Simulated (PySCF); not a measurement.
Gas-phase reaction: 2 SnH3F + F2 → 2 SnH2F2 + H2

Energies from PySCF (xtb for GFN2), thermal terms from the rigid-rotor harmonic-oscillator model, ideal gas at 1 bar. † marks an energy on the PBE0/def2-TZVP geometry and frequencies; other levels use their own. MP2 and CCSD(T) freeze the core. All species are closed-shell singlets. Sn: scalar-relativistic def2 core potential, no spin-orbit coupling. SnH3F, SnH2F2: computed as isolated molecules; such fragments, hydroxides, amides, oligomers or adducts are transient or little studied in the gas. MP2 isn't extrapolated to the basis-set limit. CCSD(T) isn't extrapolated to the basis-set limit.

CCSD(T)/def2-TZVPP† gives ΔH°(298 K) = -625 kJ.

### Question
What do GFN2-xTB, r2SCAN/def2-TZVP†, MP2/def2-TZVPP† give?

### Answer
GFN2-xTB: -452 kJ; r2SCAN/def2-TZVP†: -637 kJ; MP2/def2-TZVPP†: -665 kJ. For scale, ΔH°(298 K) is -625 kJ at this level, -631 kJ at ωB97M-V/def2-TZVP†, and runs from -680 to -452 kJ over the 18 levels computed.
